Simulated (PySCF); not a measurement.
Computed shifts of a molecule C2H4ClFSi2, PBE/pcSseg-1 (PySCF), GIAO, gas phase, atoms alike by connectivity averaged where their shifts nearly agree, in ppm (number of nuclei): ¹⁹F: -165.8 (1). ²⁹Si: -25.9 (1), -97.9 (1). ¹³C: 117.6 (1), 114.6 (1). ¹H: 5.95 (1), 4.76 (3). References: ¹⁹F against CFCl3 (σ = 133.6 ppm); ²⁹Si against TMS (σ = 335.4 ppm); ³⁵Cl against HCl (σ = 936.5 ppm); ¹³C against TMS (σ = 182.0 ppm); ¹H against TMS (σ = 31.49 ppm), references at their B3LYP-D3(BJ)/def2-TZVP geometries, non-relativistic (without spin–orbit terms, shifts of atoms bonded to Cl or Br come out too high). Geometry optimised at PBE-D3(BJ)/def2-SVP. The values are those of a single conformer.

### Question
Identify the compound among the candidates.
(A) C#C[Si@H](Cl)[SiH2]F
(B) C#C[Si@H](F)[SiH2]Cl
(C) F[Si@@H](Cl)C#C[SiH3]
(D) C#C[SiH2][Si@H](F)Cl

### Answer
C, F[Si@@H](Cl)C#C[SiH3]
